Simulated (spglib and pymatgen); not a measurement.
# LuSc(BO₃)₂: one structure

```
LuSc(BO3)2
1.0
    2.42813     1.40188     5.27380
   -2.42813     1.40188     5.27380
    0.00000    -2.80377     5.27380
Lu Sc B O
1 1 2 6
Cartesian
  0.00000   0.00000   7.91070
  2.42813   1.40188   5.27380
  0.00000   0.00000  11.81410
  0.00000   0.00000   4.00731
  1.77667  -0.17726   6.56070
 -1.77667   0.17726   9.26071
 -0.73483   1.62727   6.56070
  0.73483  -1.62727   9.26071
 -1.04185  -1.45002   6.56070
  1.04185   1.45002   9.26071
```

Give the reciprocal lattice vectors (with 2π) and the volume of the Brillouin zone.

rows in 1/Å:
```
 1.2938   0.7470   0.3971
-1.2938   0.7470   0.3971
 0.0000  -1.4940   0.3971
```

Zone volume 2.303 Å⁻³.

Reduce the Γ-centred 6×6×6 Monkhorst–Pack mesh by symmetry and time reversal: how many points are left?

40 of 216.

Coordinates from mp-1222283 of the Materials Project (computed, not measured). Analysis: spglib and pymatgen, 0.01 Å.
